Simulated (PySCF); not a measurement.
Gas-phase reaction: 6 SiH₂ + (CH₃)₃SiH → 3 CH₃SiH + i-Si₄H₁₀

Computed with PySCF and rigid-rotor harmonic-oscillator thermochemistry at 1 bar. † marks an energy on the PBE0/def2-TZVP geometry and frequencies. CCSD(T) freezes the core. All species are closed-shell singlets. CH₃SiH: computed as isolated molecules; such fragments, hydroxides, amides, oligomers or adducts are transient or little studied in the gas. CCSD(T) isn't extrapolated to the basis-set limit. The harmonic model lacks anharmonicity and excited electronic states, which grow with temperature; levels with a mode under 35 cm⁻¹ are left out. Internal rotation in (CH₃)₃SiH, CH₃SiH, i-Si₄H₁₀ is treated as a harmonic vibration of one conformer, which makes the entropy rough.

```tsv
level	ΔE electronic, kJ	ΔH°(298 K), kJ	ΔS°(298 K), J/K	ΔG°(2500 K), kJ
CCSD(T)/def2-SVP†	-684	-646	-384	216
HF/def2-TZVP†	-643	-605	-384	257
PBE/def2-TZVP†	-771	-733	-384	129
PBE0/def2-SVP†	-787	-748	-384	114
r2SCAN/def2-TZVP†	-811	-773	-384	89
```
ΔH° is lowest at r2SCAN/def2-TZVP† and highest at HF/def2-TZVP†. No reference value is set beside these.
